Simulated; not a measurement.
Worked example: self-consistent single point of a (001) slab of ZrC (cut from a parent of space group no. 225; 8 atoms in the cell) in the unnamed code.

Method of the run: r2SCAN-D4, default PAW files made with PBE (plane waves; the unnamed code).

```yaml
crystal:
  lattice:
    - [3.39882, 0.00000, 0.00000]
    - [-3.39882, 3.39882, 0.00000]
    - [0.00000, 0.00000, 19.06930]
  atoms:
    - { symbol: C, position: [0.00000, 0.50000, 0.43821] }
    - { symbol: C, position: [0.00000, 0.00000, 0.31464] }
    - { symbol: C, position: [0.00000, 0.50000, 0.68536] }
    - { symbol: C, position: [0.00000, 0.00000, 0.56178] }
    - { symbol: Zr, position: [0.00000, 0.00000, 0.43821] }
    - { symbol: Zr, position: [0.00000, 0.50000, 0.31464] }
    - { symbol: Zr, position: [0.00000, 0.00000, 0.68536] }
    - { symbol: Zr, position: [0.00000, 0.50000, 0.56178] }
```

Reference input (self-consistent single point, DFT, PBE, plane waves, default PAW files): kpoints.mp_grid.grid = 11 11 1; hamiltonian.xc = pbe; hamiltonian.pseudopotentials = {kind: paw} (the program's default PAW files); scf.occupations.method = fermi_dirac; scf.occupations.width = 0.1 eV. This run's input differs from it in these lines:

Input for the unnamed code:
```diff
@@ -17,3 +17,4 @@
 hamiltonian:
-  xc: pbe
+  xc: r2scan
+  dispersion: d4
   pseudopotentials: { kind: paw }
```

Output (repeated stretches shortened):

```
SCF iter   1: F=—  HF=-17792.386104 eV  |F-HF|=—  |Δ(HF+E_count)|=         —  Δρ=8.86e-3  dr2=3.25e-1  dr2_τ=3.98e-1  ethr=1.77e-3  ⟨swp⟩=8.6  Hψ=4054  notcnv=0
all-band conjugate gradients solve this SCF's bands
preconditioner: auto → LDOS
SCF iter   2: F=—  HF=-17792.576458 eV  |F-HF|=—  |Δ(HF+E_count)|=   1.90e-1  Δρ=1.05e-2  dr2=4.07e-1  dr2_τ=4.47e-2  ethr=5.08e-4  ⟨swp⟩=3.1  Hψ=1856  notcnv=0  defer=13
   [... lines left out ...]
SCF iter   6: F=—  HF=-17792.489671 eV  |F-HF|=—  |Δ(HF+E_count)|=   2.50e-4  Δρ=4.23e-5  dr2=3.34e-6  dr2_τ=1.98e-7  ethr=7.95e-8  ⟨swp⟩=2.2  Hψ=1184  notcnv=0  defer=13
SCF iter   7: F=—  HF=-17792.489673 eV  |F-HF|=—  |Δ(HF+E_count)|=   2.35e-6  Δρ=1.14e-5  dr2=1.71e-6  dr2_τ=2.75e-8  ethr=5.22e-9  ⟨swp⟩=2.2  Hψ=1298  notcnv=0  defer=13
SCF iter   8: F=-17792.489673 eV  HF=-17792.489673 eV  |F-HF|=4.00e-8  |Δ(HF+E_count)|=   4.09e-9  Δρ=5.71e-6  dr2=8.81e-8  dr2_τ=4.08e-9  ethr=1.56e-10  ⟨swp⟩=10.2  Hψ=4454  notcnv=0
SCF 1 converged in 8 iterations: F = -17792.489673 eV  dr2 = 8.81e-8
Free energy (F): -17792.489673 eV
Internal energy: -17792.452927 eV  (E = F + TS)
E sigma→0 (E₀):  -17792.471300 eV
Entropy (-TS):   -0.036746 eV (-4.593 meV/atom)
Fermi energy:    5.212373 eV
--- Forces (eV/Å), atoms counted from 1 ---
  atom   1  C      0.00000000     0.00000000    -0.58301876
  atom   2  C      0.00000000     0.00000000    -0.15521692
  atom   3  C      0.00000000    -0.00000000     0.15521692
  atom   4  C      0.00000000     0.00000000     0.58301876
  atom   5  Zr     0.00000000     0.00000000     0.02168396
  atom   6  Zr     0.00000000     0.00000000     1.32016705
  atom   7  Zr     0.00000000     0.00000000    -1.32016705
  atom   8  Zr     0.00000000     0.00000000    -0.02168396
--- Stress (GPa, compression-positive) ---
       -9.435420       0.000000       0.000000
        0.000000      -9.435420       0.000000
        0.000000       0.000000      -5.040559
  P = ⅓ Tr σ = -7.9705 GPa (-79.705 kbar)
  The stress holds the Pulay correction. Without it, at fixed plane waves, as pw.x and ABINIT print it: P = -8.0071 GPa
```

The run converged in 8 iterations. Against the reference run the largest force goes from 1.371 to 1.320 eV/Å. The full log also holds: “WARN basis.ecutwfc = 500 eV, the default”.

The starting cell comes from a database of computed structures (which also holds hypothetical and non-ambient phases and stackings), without a prior relaxation at this level. The slab is cut from that crystal, and its faces are unrelaxed. Its lattice was rescaled in the plane by a random factor within 2.5 % of one. Spin polarisation is off, though cut faces can carry moments; the slab shows no gap. Forces in this geometry exceed 1 eV/Å.
